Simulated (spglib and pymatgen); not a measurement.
```cif
data_Cr4Hf4Si4
_chemical_formula_sum 'Hf4 Cr4 Si4'
_space_group_name_H-M_alt 'Pnma'
_space_group_IT_number 62
_space_group_name_Hall '-P 2ac 2n'
_cell_length_a 6.73007
_cell_length_b 3.45724
_cell_length_c 7.85571
_cell_angle_alpha 90.000
_cell_angle_beta 90.000
_cell_angle_gamma 90.000
loop_
_atom_site_label
_atom_site_type_symbol
_atom_site_symmetry_multiplicity
_atom_site_Wyckoff_symbol
_atom_site_fract_x
_atom_site_fract_y
_atom_site_fract_z
_atom_site_occupancy
Hf1 Hf 4 c 0.04147 0.25000 0.32978 1
Cr1 Cr 4 c 0.12631 0.25000 0.93850 1
Si1 Si 4 c 0.23880 0.75000 0.13166 1
```

Problem. Describe the stacking of atomic layers parallel to (011) and the surface mesh of an ideal cut.

Solution. Surface mesh 6.730 Å × 8.583 Å, angle 90.0°, area 57.76 Å². The stacking repeats (up to a lateral shift) every 3.164 Å. Layers (atoms within 0.1 Å grouped), per mesh:

| layer | height (Å) | atoms | gap to next (Å) |
|---|---|---|---|
| 1 | 0.00 | Si2 | 0.22 |
| 2 | 0.22 | Cr2 | 0.73 |
| 3 | 0.96 | Hf2 | 0.50 |
| 4 | 1.46 | Hf2 | 0.73 |
| 5 | 2.19 | Cr2 | 0.22 |
| 6 | 2.42 | Si2 | 0.75 |

Structure: Materials Project mp-1102342, relaxed with DFT. Analysis: spglib and pymatgen, 0.01 Å.
